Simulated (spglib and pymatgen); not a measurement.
Simulated powder pattern, Co Kα, λ = 1.79026 Å (kinematic, ideal powder, no thermal factors, no anomalous dispersion; the 14 strongest lines at most, above 1 %, up to 2θ = 90°):

```
2θ (°)  I/Imax (%)
------  ----------
30.80          8.5
44.12          100
54.78          1.9
64.17           16
72.87          2.0
81.17           32
```

Question: To which candidate does the pattern belong?
(A) ScAl, Pm-3m (No. 221), a = b = c = 3.3704 Å, α = β = γ = 90.00°
(B) ScF3, R32, hexagonal axes (No. 155), a = b = 5.7455 Å, c = 7.0684 Å, α = β = 90.00°, γ = 120.00°
(C) AlNi, Pm-3m (No. 221), a = b = c = 2.8597 Å, α = β = γ = 90.00°
(D) Sc2Al, P6₃/mmc (No. 194), a = b = 4.8926 Å, c = 6.1614 Å, α = β = 90.00°, γ = 120.00°

Answer: A, ScAl, Pm-3m (No. 221), a = b = c = 3.3704 Å, α = β = γ = 90.00°

Other candidates: Sc2Al, DFT-relaxed, Materials Project mp-11220; ScF3, DFT-relaxed, Materials Project mp-559092; AlNi, DFT-relaxed, Materials Project mp-1487.

The structure is the DFT-relaxed one (GGA, GGA+U or r2SCAN) of Materials Project entry mp-331. By spglib and pymatgen, symprec 0.01 Å.
